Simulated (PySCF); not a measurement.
Cl2HfO, multiplicity 1. Atoms are numbered in the order given.

```xyz
4

Hf    -0.1722     0.2412     0.0000
O      0.6691     1.7833     0.0000
Cl     0.2072    -0.9305    -2.0375
Cl     0.2072    -0.9305     2.0375
```
Charge 0, spin multiplicity 1.

Coordinates come from a B3LYP-D3(BJ)/def2-SVP optimisation. The multiplicity is an assumed one; other spin states were not compared. The def2 effective core potentials stand for the cores of Hf; spin–orbit coupling is left out.

All values below come from PBE/def2-TZVPD run with PySCF.

Mulliken values depend strongly on the basis, most of all with diffuse functions as here. ESP charges are fitted to the potential on shells at 1.4 to 2.0 van der Waals radii. Atomic charges (e):

```json
[
 {"atom": "Hf1", "ESP fit": "___", "Mulliken": "1.34"},
 {"atom": "O2", "ESP fit": "___", "Mulliken": "-0.49"},
 {"atom": "Cl3", "ESP fit": "___", "Mulliken": "-0.42"},
 {"atom": "Cl4", "ESP fit": "___", "Mulliken": "-0.42"}
]
```

Q: Some entries are withheld; supply them. (An estimate is asked for; the answer gives what the named calculation found.)

A: 
- Hf1, ESP fit: 1.40
- O2, ESP fit: -0.65
- Cl3, ESP fit: -0.38
- Cl4, ESP fit: -0.38
